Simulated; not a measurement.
Potential energy surface of H₂O, singlet: symmetric bend, bond length relaxed. Scanned: H-O-H angle. Other coordinates (O-H bond length) were minimised at PBE0/def2-TZVP. Each profile is relative to its own lowest point.

```csv
a / °,A,B,C
180,32.4,44.8,35.8
170.75,31.3,40.4,34.5
159.47,27.3,34.2,29.8
148.42,21.2,25.9,22.9
138.06,14.6,17.5,15.5
128,8.4,10.0,8.8
119.05,3.8,4.7,4.0
111.31,1.1,1.5,1.1
98.11,0.0,0.0,0.0
89.13,2.5,2.4,2.5
79.46,8.4,8.6,8.7
71.14,16.6,17.0,17.1
60,32.4,33.4,33.6
```

Energies in kcal/mol.

Task: Match the curves with the methods CASSCF(8,6)/cc-pVDZ; MP2 on RHF/cc-pVDZ, frozen core run with an electronic-structure code; restricted BLYP/cc-pVDZ run with an electronic-structure code.

Result: A is RKS-BLYP/cc-pVDZ; B is CASSCF(8,6)/cc-pVDZ; C is MP2/cc-pVDZ.
